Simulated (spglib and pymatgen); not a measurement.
## K2TeH6SeO10: one structure

Input:

```yaml
crystal:
  lattice:
    - [5.85815, -3.26287, 0.00000]
    - [5.85815, 3.26287, 0.00000]
    - [-3.97487, 0.00000, 13.42109]
  atoms:
    - { symbol: K, position: [0.75670, 0.36670, 0.38340] }
    - { symbol: K, position: [0.36670, 0.75670, 0.88340] }
    - { symbol: K, position: [0.47580, 0.04980, 0.59800] }
    - { symbol: K, position: [0.04980, 0.47580, 0.09800] }
    - { symbol: Te, position: [0.91460, 0.41200, 0.73800] }
    - { symbol: Te, position: [0.41200, 0.91460, 0.23800] }
    - { symbol: H, position: [0.29570, 0.31510, 0.84370] }
    - { symbol: H, position: [0.31510, 0.29570, 0.34370] }
    - { symbol: H, position: [0.87650, 0.27570, 0.87610] }
    - { symbol: H, position: [0.27570, 0.87650, 0.37610] }
    - { symbol: H, position: [0.02680, 0.98500, 0.67180] }
    - { symbol: H, position: [0.98500, 0.02680, 0.17180] }
    - { symbol: H, position: [0.79790, 0.83670, 0.80720] }
    - { symbol: H, position: [0.83670, 0.79790, 0.30720] }
    - { symbol: H, position: [0.95730, 0.54610, 0.59900] }
    - { symbol: H, position: [0.54610, 0.95730, 0.09900] }
    - { symbol: H, position: [0.53470, 0.50530, 0.62950] }
    - { symbol: H, position: [0.50530, 0.53470, 0.12950] }
    - { symbol: Se, position: [0.12990, 0.69550, 0.48760] }
    - { symbol: Se, position: [0.69550, 0.12990, 0.98760] }
    - { symbol: O, position: [0.20900, 0.42120, 0.78970] }
    - { symbol: O, position: [0.42120, 0.20900, 0.28970] }
    - { symbol: O, position: [0.86920, 0.42660, 0.87350] }
    - { symbol: O, position: [0.42660, 0.86920, 0.37350] }
    - { symbol: O, position: [0.09530, 0.06650, 0.72830] }
    - { symbol: O, position: [0.06650, 0.09530, 0.22830] }
    - { symbol: O, position: [0.72710, 0.75770, 0.75060] }
    - { symbol: O, position: [0.75770, 0.72710, 0.25060] }
    - { symbol: O, position: [0.95900, 0.39840, 0.60260] }
    - { symbol: O, position: [0.39840, 0.95900, 0.10260] }
    - { symbol: O, position: [0.62290, 0.40010, 0.68380] }
    - { symbol: O, position: [0.40010, 0.62290, 0.18380] }
    - { symbol: O, position: [0.39810, 0.66190, 0.53570] }
    - { symbol: O, position: [0.66190, 0.39810, 0.03570] }
    - { symbol: O, position: [0.01410, 0.88290, 0.40300] }
    - { symbol: O, position: [0.88290, 0.01410, 0.90300] }
    - { symbol: O, position: [0.95610, 0.80030, 0.57760] }
    - { symbol: O, position: [0.80030, 0.95610, 0.07760] }
    - { symbol: O, position: [0.15320, 0.43360, 0.43470] }
    - { symbol: O, position: [0.43360, 0.15320, 0.93470] }
```

Task: Find the space group, the conventional cell and the occupied Wyckoff positions.

Result: Monoclinic, point group m, Pearson symbol mS80; the primitive cell holds 40 atoms. Sites, in one of the equivalent choices of origin:

Space group Cc (No. 9); a = 11.716 Å, b = 6.526 Å, c = 13.997 Å, α = γ = 90.00°, β = 106.50°

```json
[
 {"atom": "K", "site": "4a", "symmetry": "1", "x": "0.4383", "y": "0.1950", "z": "0.1166"},
 {"atom": "K", "site": "4a", "symmetry": "1", "x": "0.2372", "y": "0.2870", "z": "0.4020"},
 {"atom": "Te", "site": "4a", "symmetry": "1", "x": "0.3367", "y": "0.7487", "z": "0.2620"},
 {"atom": "H", "site": "4a", "symmetry": "1", "x": "0.1946", "y": "0.5097", "z": "0.1563"},
 {"atom": "H", "site": "4a", "symmetry": "1", "x": "0.4239", "y": "0.6996", "z": "0.1239"},
 {"atom": "H", "site": "4a", "symmetry": "1", "x": "0.4941", "y": "0.4791", "z": "0.3282"},
 {"atom": "H", "site": "4a", "symmetry": "1", "x": "0.1827", "y": "0.0194", "z": "0.1928"},
 {"atom": "H", "site": "4a", "symmetry": "1", "x": "0.2483", "y": "0.2056", "z": "0.9010"},
 {"atom": "H", "site": "4a", "symmetry": "1", "x": "0.4800", "y": "0.0147", "z": "0.8705"},
 {"atom": "Se", "site": "4a", "symmetry": "1", "x": "0.0873", "y": "0.2172", "z": "0.0124"},
 {"atom": "O", "site": "4a", "symmetry": "1", "x": "0.1849", "y": "0.6061", "z": "0.2103"},
 {"atom": "O", "site": "4a", "symmetry": "1", "x": "0.3521", "y": "0.2213", "z": "0.6265"},
 {"atom": "O", "site": "4a", "symmetry": "1", "x": "0.4191", "y": "0.4856", "z": "0.2717"},
 {"atom": "O", "site": "4a", "symmetry": "1", "x": "0.2576", "y": "0.0153", "z": "0.2494"},
 {"atom": "O", "site": "4a", "symmetry": "1", "x": "0.3213", "y": "0.7197", "z": "0.3974"},
 {"atom": "O", "site": "4a", "symmetry": "1", "x": "0.4885", "y": "0.1114", "z": "0.8162"},
 {"atom": "O", "site": "4a", "symmetry": "1", "x": "0.4700", "y": "0.1319", "z": "0.4643"},
 {"atom": "O", "site": "4a", "symmetry": "1", "x": "0.0515", "y": "0.0656", "z": "0.0970"},
 {"atom": "O", "site": "4a", "symmetry": "1", "x": "0.1218", "y": "0.0779", "z": "0.9224"},
 {"atom": "O", "site": "4a", "symmetry": "1", "x": "0.2066", "y": "0.3598", "z": "0.0653"}
]
```

Coordinates from mp-863010 of the Materials Project (computed, not measured). By spglib and pymatgen, symprec 0.01 Å.
